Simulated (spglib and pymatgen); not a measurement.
Film: MgGaAu, P-62m (No. 189), a = b = 7.2741 Å, c = 3.4851 Å, α = β = 90.00°, γ = 120.00°.

Substrate: TiO2, P4₂/mnm (No. 136), a = b = 4.5998 Å, c = 2.9592 Å, α = β = γ = 90.00°; face (110).

**Question.** How well do low-index faces of MgGaAu match TiO2 (110)? Give a small common cell within about 3 % in length and 1 % in angle.

**Answer.** One answer among several that fit: lattice matching after Zur and McGill, cells up to 250 Å², about 3 % in length and 1 % in angle, strain as put on the film; geometry alone, chemistry at the interface ignored.

```
film face  film meshes  substrate meshes  area (Å²)  side 1 (Å)  side 2 (Å)  angle (°)  strain 1 (%)  strain 2 (%)
---------  -----------  ----------------  ---------  ----------  ----------  ---------  ------------  ------------
(001)             none                 –          –           –           –          –             –             –
(100)                9                12      231.0       13.01       17.76       90.0          +2.1          -0.9
(110)             none                 –          –           –           –          –             –             –
(101)             none                 –          –           –           –          –             –             –
```

TiO2: Structure: Materials Project mp-2657, relaxed with DFT.

The structure is the DFT-relaxed one (GGA, GGA+U or r2SCAN) of Materials Project entry mp-1080605. By spglib and pymatgen, symprec 0.01 Å.
